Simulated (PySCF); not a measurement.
Gas-phase reaction: Al2H6 + C4H8 (cis-2-butene) ⇌ 2 AlH(CH3)2

Computed with PySCF and rigid-rotor harmonic-oscillator thermochemistry at 1 bar. S°(298 K) at PBE0/def2-TZVP differs from the NASA 1993 table for C4H8 (cis-2-butene) (-6 J/mol/K); whether the harmonic model or the table's entry is off was not settled. † marks an energy on the PBE0/def2-TZVP geometry and frequencies; other levels use their own. MP2 freezes the core. 6-31G* has spherical d functions here. All species are closed-shell singlets. Methyl groups turn as free rotors in AlH(CH3)2. Al2H6, AlH(CH3)2: computed as isolated molecules; such fragments, hydroxides, amides, oligomers or adducts are transient or little studied in the gas. MP2 isn't extrapolated to the basis-set limit; its ΔH°(298 K) is -83.4 kJ in def2-SVP and -113.1 kJ in def2-TZVPP. The harmonic model lacks anharmonicity and excited electronic states, which grow with temperature; levels with a mode under 35 cm⁻¹ are left out. Internal rotation in C4H8 (cis-2-butene) is treated as a harmonic vibration of one conformer, which makes the entropy rough.

| level | ΔE electronic, kJ | ΔH°(298 K), kJ | ΔS°(298 K), J/K | ΔG°(600 K), kJ |
|---|---|---|---|---|
| HF/6-31G* | -94 | -86 | 50 | -117 |
| HF/def2-TZVP† | -94 | -86 | 51 | -117 |
| MP2/def2-TZVPP† | -120 | -113 | 51 | -144 |
| PBE/def2-SVP | -90 | -82 | 52 | -114 |
| PBE/def2-TZVP† | -109 | -101 | 51 | -132 |
| PBE0/def2-QZVP† | -117 | -109 | 51 | -140 |
| PBE0/def2-SVP† | -99 | -92 | 51 | -123 |
| ωB97M-V/def2-TZVP† | -117 | -110 | 51 | -141 |
| ωB97X-V/def2-TZVP† | -108 | -100 | 51 | -131 |
ΔH° is lowest at MP2/def2-TZVPP† and highest at PBE/def2-SVP. No reference value is set beside these.
